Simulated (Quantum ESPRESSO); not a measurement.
## Quantum ESPRESSO run on Ba₃SbP (P1, 5 atoms in the cell): self-consistent single point

Method: LDA (PZ), GBRV 1.5 ultrasoft (LDA) pseudopotentials (plane waves; Quantum ESPRESSO).

Input as run:

```fortran
&CONTROL
    calculation = 'scf'
    prefix = 'ba3sbp'
    outdir = './tmp'
    pseudo_dir = './'
    tprnfor = .true.
    tstress = .true.
/
&SYSTEM
    ibrav = 0
    nat = 5
    ntyp = 3
    ecutwfc = 40
    ecutrho = 200
    occupations = 'smearing'
    smearing = 'gaussian'
    degauss = 0.00147
/
&ELECTRONS
    conv_thr = 1.0d-9
/
ATOMIC_SPECIES
Ba   137.3270  ba_lda_v1.uspp.F.UPF
Sb   121.7600  sb_lda_v1.4.uspp.F.UPF
P     30.9738  p_lda_v1.5.uspp.F.UPF
ATOMIC_POSITIONS {crystal}
Ba   -0.0058020000    0.5008960000    0.5013300000
Ba    0.5002050000    0.0094850000    0.4983180000
Ba    0.4959730000    0.5000650000    0.0059530000
Sb    0.0036120000   -0.0060390000    0.0012630000
P     0.5060110000    0.4955930000    0.4931360000
K_POINTS {automatic}
3 3 3  0 0 0
CELL_PARAMETERS {angstrom}
   6.1131800000     0.0000000000     0.0000000000
   0.0000000000     6.1131800000     0.0000000000
   0.0000000000     0.0000000000     6.1131800000
```

The program printed (abridged):

```
     G-vector sticks info
     --------------------
     sticks:   dense  smooth     PW     G-vecs:    dense   smooth      PW
     Sum        2121    1693    473                73525    52515    7521

     bravais-lattice index     =            0
     lattice parameter (alat)  =      11.5522  a.u.
     unit-cell volume          =    1541.6939 (a.u.)^3
     number of atoms/cell      =            5
     number of atomic types    =            3
     number of electrons       =        50.00
     number of Kohn-Sham states=           30
     kinetic-energy cutoff     =      40.0000  Ry
     charge density cutoff     =     200.0000  Ry
     scf convergence threshold =      1.0E-09
     mixing beta               =       0.7000
     number of iterations used =            8  plain     mixing
     Exchange-correlation=  SLA  PZ   NOGX NOGC
                           (   1   1   0   0   0   0   0)

     crystal axes: (cart. coord. in units of alat)
               a(1) = (   1.000000   0.000000   0.000000 )
               a(2) = (   0.000000   1.000000   0.000000 )
               a(3) = (   0.000000   0.000000   1.000000 )

     reciprocal axes: (cart. coord. in units 2 pi/alat)
               b(1) = (  1.000000  0.000000  0.000000 )
               b(2) = (  0.000000  1.000000  0.000000 )
               b(3) = (  0.000000  0.000000  1.000000 )

     ./ba_lda_v1.uspp.F.UPF
     Pseudo is Ultrasoft + core correction, Zval = 10.0
     Using radial grid of  907 points,  7 beta functions with:
     Q(r) pseudized with  6 coefficients,  rinner =    1.700   1.700   1.700
                                                       1.700   1.700   1.700
                                                       1.700

     ./sb_lda_v1.4.uspp.F.UPF
     Pseudo is Ultrasoft + core correction, Zval = 15.0
     Using radial grid of  891 points,  6 beta functions with:
     Q(r) pseudized with  8 coefficients,  rinner =    1.350   1.350   1.350
                                                       1.350   1.350

     ./p_lda_v1.5.uspp.F.UPF
     Pseudo is Ultrasoft + core correction, Zval =  5.0
     Using radial grid of  903 points,  6 beta functions with:
     Q(r) pseudized with  8 coefficients,  rinner =    1.300   1.300   1.300
                                                       1.300   1.300

     atomic species   valence    mass     pseudopotential
     Ba               10.00   137.32700     Ba( 1.00)
     Sb               15.00   121.76000     Sb( 1.00)
     P                 5.00    30.97380     P ( 1.00)

     No symmetry found

   Cartesian axes

     site n.     atom                  positions (alat units)
         1        Ba     tau(   1) = (  -0.0058020   0.5008960   0.5013300  )
         2        Ba     tau(   2) = (   0.5002050   0.0094850   0.4983180  )
         3        Ba     tau(   3) = (   0.4959730   0.5000650   0.0059530  )
         4        Sb     tau(   4) = (   0.0036120  -0.0060390   0.0012630  )
         5        P      tau(   5) = (   0.5060110   0.4955930   0.4931360  )

     number of k points=    14  Gaussian smearing, width (Ry)=  0.0015
                       cart. coord. in units 2pi/alat
        k(    1) = (   0.0000000   0.0000000   0.0000000), wk =   0.0740741
        k(    2) = (   0.0000000   0.0000000   0.3333333), wk =   0.1481481
        k(    3) = (   0.0000000   0.3333333   0.3333333), wk =   0.1481481
   [... 11 lines left out ...]

     Dense  grid:    73525 G-vectors     FFT dimensions: (  54,  54,  54)

     Smooth grid:    52515 G-vectors     FFT dimensions: (  48,  48,  48)

     Initial potential from superposition of free atoms

     starting charge      48.9617, renormalised to      50.0000

     negative rho (up, down):  3.023E-01 0.000E+00

     Self-consistent Calculation

     iteration #  1     ecut=    40.00 Ry     beta= 0.70
     Davidson diagonalization with overlap
     ethr =  1.00E-02,  avg # of iterations =  2.0

     negative rho (up, down):  2.806E-01 0.000E+00

     total energy              =    -411.24863212 Ry
     estimated scf accuracy    <       0.58736118 Ry

     iteration #  2     ecut=    40.00 Ry     beta= 0.70
     Davidson diagonalization with overlap
     ethr =  1.17E-03,  avg # of iterations =  3.9

     negative rho (up, down):  2.762E-01 0.000E+00

     total energy              =    -411.34131577 Ry
     estimated scf accuracy    <       0.50781068 Ry

     iteration #  3     ecut=    40.00 Ry     beta= 0.70
     Davidson diagonalization with overlap
     ethr =  1.02E-03,  avg # of iterations =  2.6

     negative rho (up, down):  2.736E-01 0.000E+00

     total energy              =    -411.46194840 Ry
     estimated scf accuracy    <       0.01498842 Ry

   [... 6 blocks of this kind left out ...]

     iteration # 10     ecut=    40.00 Ry     beta= 0.70
     Davidson diagonalization with overlap
     ethr =  6.70E-11,  avg # of iterations =  3.8

     negative rho (up, down):  2.722E-01 0.000E+00

     total energy              =    -411.46544593 Ry
     estimated scf accuracy    <       0.00000001 Ry

     iteration # 11     ecut=    40.00 Ry     beta= 0.70
     Davidson diagonalization with overlap
     ethr =  2.95E-11,  avg # of iterations =  2.6

     negative rho (up, down):  2.722E-01 0.000E+00

     End of self-consistent calculation

          k = 0.0000 0.0000 0.0000 (  6619 PWs)   bands (ev):

   -22.2777 -22.2107 -22.2084 -21.6691 -21.6689 -21.6688 -21.6684 -21.6683
    -7.6891  -7.6801  -7.6791  -7.3917  -7.3901  -7.3892  -7.2194  -7.2129
    -7.2117  -3.1272  -1.8265   5.3907   5.4017   5.4048   5.8381   5.8804
     5.8865   6.1052   6.3973   6.4032   6.4991   6.5081

          k = 0.0000 0.0000 0.3333 (  6583 PWs)   bands (ev):

   -22.2635 -22.2236 -22.2093 -21.6691 -21.6689 -21.6688 -21.6684 -21.6683
    -7.6543  -7.6215  -7.6060  -7.4200  -7.4150  -7.3977  -7.3906  -7.2508
    -7.2496  -2.7146  -1.7607   4.2634   4.4632   5.2718   5.2767   5.3738
     5.3807   6.6712   6.8900   7.0193   7.6892   7.6923

   [... 12 blocks of this kind left out ...]

     the Fermi energy is     5.9880 ev

!    total energy              =    -411.46544593 Ry
     estimated scf accuracy    <          4.8E-10 Ry
     smearing contrib. (-TS)   =      -0.00000000 Ry
     internal energy E=F+TS    =    -411.46544593 Ry

     The total energy is F=E-TS. E is the sum of the following terms:
     one-electron contribution =    -144.93378494 Ry
     hartree contribution      =      89.32643489 Ry
     xc contribution           =    -132.31344170 Ry
     ewald contribution        =    -223.54465418 Ry

     convergence has been achieved in  11 iterations

     negative rho (up, down):  2.722E-01 0.000E+00

     Forces acting on atoms (cartesian axes, Ry/au):

     atom    1 type  1   force =     0.01131767    0.00443587    0.00248079
     atom    2 type  1   force =    -0.00287157   -0.01617191    0.00205837
     atom    3 type  1   force =    -0.00349443    0.00428357   -0.01284378
     atom    4 type  2   force =     0.00168901   -0.00093880   -0.00026171
     atom    5 type  3   force =    -0.00664067    0.00839127    0.00856634

     Total force =     0.028551     Total SCF correction =     0.000062

     negative rho (up, down):  2.722E-01 0.000E+00
          total   stress  (Ry/bohr**3)                   (kbar)     P=      -21.96
  -0.00015041   0.00000068   0.00000112          -22.13        0.10        0.17
   0.00000068  -0.00014726  -0.00000122            0.10      -21.66       -0.18
   0.00000112  -0.00000122  -0.00015011            0.17       -0.18      -22.08

   JOB DONE.
```

The run converged in 11 iterations.

The starting cell comes from a database of computed structures (which also holds hypothetical and non-ambient phases and stackings), without a prior relaxation at this level. Its atoms were displaced at random from the sites of space group no. 221.

Cost on one core of a shared machine: roughly 2 min.
